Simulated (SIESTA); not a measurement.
Band structure of FeSi₂ (P1, 3 atoms in the cell).

```xyz
3
Lattice="2.6794 0.0000 0.0000 0.0000 2.6794 0.0000 0.0000 0.0000 5.1049" Properties=species:S:1:pos:R:3 pbc="T T T"
Fe     0.0162     0.0214     0.0772
Si     1.3851     1.4219     3.6497
Si     1.2781     1.2362     1.3780
```

Level of theory: LDA PW92, numerical atomic orbitals DZP, PseudoDojo LDA standard norm-conserving potentials (rewritten from UPF to PSML) (SIESTA).

Settings: XC.functional = LDA; XC.authors = PW92; potentials = PseudoDojo LDA standard; PAO.BasisSize = DZP; PAO.EnergyShift = 0.01 Ry; MeshCutoff = 300 Ry; kgrid.MonkhorstPack = 9 9 5; OccupationFunction = MP; OccupationMPOrder = 0; ElectronicTemperature = 100 meV; MaxSCFIterations = 150; SCF.Mixer.Method = Pulay; SCF.Mixer.Weight = 0.25; SCF.Mixer.History = 6.

The starting cell comes from a database of computed structures (which also holds hypothetical and non-ambient phases and stackings), without a prior relaxation at this level. Its atoms were displaced at random from the sites of space group no. 123. Spin polarisation is off. Values carry the incompleteness of an atom-centred basis.

Levels in eV from the Fermi level, bands 9 to 14:
```json
[
 {"point": "Γ", "9": "-1.73", "10": "-1.41", "11": "-1.34", "12": "-0.44", "13": "4.71", "14": "4.75"},
 {"point": "X", "9": "-3.76", "10": "-3.02", "11": "-1.92", "12": "-0.97", "13": "0.16", "14": "1.51"},
 {"point": "M", "9": "-4.22", "10": "-3.41", "11": "-2.18", "12": "0.24", "13": "0.54", "14": "2.58"},
 {"point": "Z", "9": "-2.36", "10": "-1.49", "11": "-1.43", "12": "-0.44", "13": "2.68", "14": "6.05"},
 {"point": "R", "9": "-3.16", "10": "-2.34", "11": "-1.91", "12": "-0.98", "13": "0.70", "14": "2.67"},
 {"point": "A", "9": "-3.04", "10": "-3.02", "11": "-1.70", "12": "0.23", "13": "0.28", "14": "0.33"}
]
```

Bands cross the Fermi level along this path, so the cell is metallic at this level.

Higher empty bands are left out: an atom-centred basis made for the valence describes them poorly.
